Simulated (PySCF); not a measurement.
Gas-phase reaction: SnH2F2 = SnH2 + F2

Method: PySCF energies plus ideal-gas RRHO corrections (1 bar). † marks an energy on the PBE0/def2-TZVP geometry and frequencies. All species are closed-shell singlets. Sn: scalar-relativistic def2 core potential, no spin-orbit coupling. SnH2F2, SnH2: computed as isolated molecules; such fragments, hydroxides, amides, oligomers or adducts are transient or little studied in the gas.

```
level               ΔH°(298 K), kJ
------------------  --------------
PBE/def2-TZVP†          (withheld)
PBE0/def2-SVP†                 670
r2SCAN/def2-TZVP†       (withheld)
LDA/def2-TZVP†                 719
ωB97X-V/def2-TZVP†             724
```

Complete the blanks.


- PBE/def2-TZVP†, ΔH°(298 K), kJ: 677
- r2SCAN/def2-TZVP†, ΔH°(298 K), kJ: 720
